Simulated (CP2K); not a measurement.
Band structure of Bi3O4F (C2/m, 16 atoms in the cell).

```xyz
16
Lattice="8.9125 0.0000 0.0000 8.2095 3.4696 0.0000 -3.9685 -0.8042 9.1773" Properties=species:S:1:pos:R:3 pbc="T T T"
Bi    15.4203     3.1247     0.5357
Bi    -2.2667    -0.4593     8.6416
Bi     4.2123     0.8536     2.2277
Bi     8.9412     1.8118     6.9496
Bi    12.2801     2.4884     5.3755
Bi     0.8735     0.1770     3.8018
O     14.1673     2.8708     2.2550
O     -1.0137    -0.2054     6.9224
O      4.6633     0.9450     4.3707
O      8.4902     1.7205     4.8066
O     11.4643     2.3231     0.0363
O      1.6893     0.3423     9.1411
O     11.2345     2.2766     3.4588
O      1.9190     0.3889     5.7185
F      4.8761     0.9881     7.5313
F      8.2774     1.6773     1.6460
```

Level of theory: PBEsol, GPW, DZVP-MOLOPT-SR-GTH basis, GTH-PBE potentials (GTH_POTENTIALS) in CP2K.

Settings: CUTOFF = 550 Ry; REL_CUTOFF = 40 Ry; KPOINTS/SCHEME = MONKHORST-PACK 5 5 2; GAMMA_CENTERED = T; XC_FUNCTIONAL = PBE:PBESOL; Bi/BASIS_SET = DZVP-MOLOPT-SR-GTH; Bi/POTENTIAL = GTH-PBE-q5; O/BASIS_SET = DZVP-MOLOPT-SR-GTH; O/POTENTIAL = GTH-PBE-q6; F/BASIS_SET = DZVP-MOLOPT-SR-GTH; F/POTENTIAL = GTH-PBE-q7; METHOD = GPW; EPS_DEFAULT = 1e-10; EXTRAPOLATION = USE_GUESS.

The starting cell comes from a database of computed structures (which also holds hypothetical and non-ambient phases and stackings), without a prior relaxation at this level. Spin-orbit coupling is off. Values carry the incompleteness of an atom-centred basis. The potentials were made for another functional than the one used.

Problem. Predict the gap along the standard path and the places of the band edges.

Solution. The gap along the path is 2.06 eV, from a point between Y and F to a point between Γ and Y; the smallest direct gap on it is 2.16 eV.

Levels in eV from the top of the valence band on the SCF mesh, bands 43 to 47:
| point | 43 | 44 | 45 | 46 | 47 |
|---|---|---|---|---|---|
| Γ | -0.45 | -0.30 | -0.24 | -0.05 | 2.23 |
| Y | -0.49 | -0.22 | -0.11 | -0.08 | 2.20 |
| F | -0.48 | -0.26 | -0.11 | -0.02 | 2.27 |
| L | -0.58 | -0.34 | -0.18 | -0.07 | 2.10 |
| Z | -0.47 | -0.26 | -0.09 | 0.00 | 2.39 |

Higher empty bands are left out: an atom-centred basis made for the valence describes them poorly.
